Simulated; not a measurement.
DFT, PBE, plane waves, its soft PAW files of 3 December, spin-polarised: Fe(100) slab of 4 layers, 1x1, C adatom, atoms displaced (Fe4C), unrelaxed, 5 atoms, spin-polarised from a ferromagnetic start (3 μB on Fe). Basis and mesh were picked for this test and aren't claimed converged.

* **cell**: 2.87, 2.87, 15.90 Å; 90, 90, 90°
* **distance to the nearest atom**: 2.01 to 2.45 Å
* **task**: single point
* **k mesh**: 8×8×1
* **hamiltonian.xc**: pbe
* **kind of files**: paw
* **scf.occupations.method**: fermi_dirac
* **scf.occupations.width**: 0.05 eV
* **output.forces**: true
* **magnetization.spin_polarized**: true
* **binding of workers (--pin)**: off
* **k-point pools (--kpoint-pools)**: 1
* **memory maximum (--max-ram)**: 8GiB
* **accuracy**: medium (default)
* **basis.precision**: auto (default)
* **basis.xc_grid**: 2 (default)
* **scf.eigensolver.kind**: auto (default)
* **scf.convergence.dr2_threshold**: 1e-07 (default)
* **scf.lower_state_search**: light (default)
* **k-points after symmetry (for each spin)**: 34
* **bands at the start**: 48
* **electrons**: 68
* **plane waves at Γ**: 2545
* **cutoff (eV)**: 420
* **FFT grid**: 20×20×108
* **symmetry operations**: 1

Settings of this run: scf.mixing.algorithm = auto, scf.mixing.preconditioner = kerker_dos, scf.algorithm = auto; 4 threads.

```
iteration  dr2 (eV)     Hψ
---------  --------  -----
1            8.56e0  15525
2            8.77e0   5077
3            8.30e0   3901
4            2.36e0   5777
5            1.22e0   4352
6           8.16e-1   5134
7           3.23e-1   5331
8           4.07e-1   4687
9           3.96e-1   4007
10          1.77e-1   4322
11          1.16e-1   5335
12          1.00e-1   4352
13          8.85e-2   3942
14          6.30e-2   4352
…                 …      …
25          2.61e-3   4249
26          1.49e-3   4055
27          1.46e-3   3765
28          1.02e-3   3872
29          3.57e-4   4012
30          1.35e-4   4301
31          1.72e-4   5133
32          4.56e-5   4833
…                 …      …
41          2.13e-7   4482
42          1.18e-7   4134
43          1.60e-7   4863
44          9.02e-8   4555
45          1.28e-7   4673
46          1.24e-7   3964
47          2.31e-8   4115
48          4.56e-8  10039
```

It converged after 48 SCF iterations. The residual passes the threshold 4 iterations ahead of the end: the program's stop has further conditions (on the energy's change, on-site and spin residuals, and checks that can put off the close).

Q: Which change of one setting makes this cycle converge in far fewer steps?

A: One answer among several that fit: scf.mixing.preconditioner = auto (default) (15 SCF iterations) or scf.mixing.preconditioner = ldos (15 SCF iterations), all else kept. The other changes of this size gave: scf.mixing.preconditioner = local_kerker (21); scf.mixing.preconditioner = none (26); scf.mixing.preconditioner = kerker (38). In that run the program took: scf.mixing.algorithm MSR1, scf.mixing.preconditioner LDOS, scf.eigensolver.kind band_cg, --slots 4. The first change moves the result by: energy under 0.001 meV/atom, forces (largest component) 0.070 meV/Å, magnetization under 0.001 μB/atom, absolute magnetization under 0.001 μB/atom. Counts are of single runs.

Keys are those of the program.
